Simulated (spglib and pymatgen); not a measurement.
```cif
data_H4Ba2
_chemical_formula_sum 'Ba2 H4'
_space_group_name_H-M_alt 'P63/mmc'
_space_group_IT_number 194
_space_group_name_Hall '-P 6c 2c'
_cell_length_a 4.46203
_cell_length_b 4.46203
_cell_length_c 6.05529
_cell_angle_alpha 90.000
_cell_angle_beta 90.000
_cell_angle_gamma 120.000
loop_
_atom_site_label
_atom_site_type_symbol
_atom_site_symmetry_multiplicity
_atom_site_Wyckoff_symbol
_atom_site_fract_x
_atom_site_fract_y
_atom_site_fract_z
_atom_site_occupancy
Ba1 Ba 2 c 0.33333 0.66667 0.25000 1
H1 H 2 d 0.66667 0.33333 0.25000 1
H2 H 2 a 0.00000 0.00000 0.00000 1
```

Do the factor-group analysis of the Γ-point phonons.

Point group 6/mmm, 6 atoms in the primitive cell, 18 modes. Γ = 2B1g + 2E2g + 3A2u + B2u + 3E1u + E2u. Acoustic: A2u + E1u. IR active: 2A2u + 2E1u. Raman active: 2E2g. Silent: 2B1g + B2u + E2u. (Labels as in phonopy's character tables, standard setting.)

Which tensor components does the point group allow?


```
Property                                                                               Result
------------------------  -------------------------------------------------------------------
Point group                                                                             6/mmm
Centre of inversion                                                                       yes
Chiral (Sohncke) group                                                                     no
Spontaneous polarisation                                                            forbidden
Dielectric tensor                                       2 independent; non-zero ε11, ε22, ε33
Piezoelectric tensor                                                                 all zero
Elastic tensor            5 independent; non-zero C11, C12, C13, C22, C23, C33, C44, C55, C66
```

(Cartesian frame: a along x, b in the xy plane; Voigt indices.)

The structure is the DFT-relaxed one (GGA, GGA+U or r2SCAN) of Materials Project entry mp-1182102. Worked out with spglib and pymatgen to 0.01 Å.
